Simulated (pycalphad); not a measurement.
CALPHAD calculation (pycalphad, COST 507 light-alloy database (1999)), 1 atm. The data set is of 1999 and partly superseded. Phase fractions are per mole of atoms.

Task: Compare equilibrium and Scheil-Gulliver solidification of Al-38.27Zn (wt.%).

Result: Both start at the liquidus, 591 °C. In full equilibrium the last liquid goes at 507 °C (range 84 K), and at 507 °C the alloy holds FCC_A1. With no diffusion in the solid (Scheil-Gulliver, steps of 2 K) the liquid lasts to an invariant point at 381 °C (range 210 K), where the last 0.07 of it freezes; the solid then holds FCC_A1 0.95, HCP_ZN 0.05.

```
last step ahead of the change, T (°C)  liquid left there  liquid composition there (wt.%)  solids forming below it
-------------------------------------  -----------------  -------------------------------  -----------------------
591                                                 1.00                          38.3 Zn                   FCC_A1
381                                                 0.07                          94.8 Zn          FCC_A1 + HCP_ZN
```
Solids once formed stay as they are in this model, so peritectic reactions do not proceed; the changes are located to one step.

FCC_A1 is fcc; HCP_ZN is hcp (Zn).
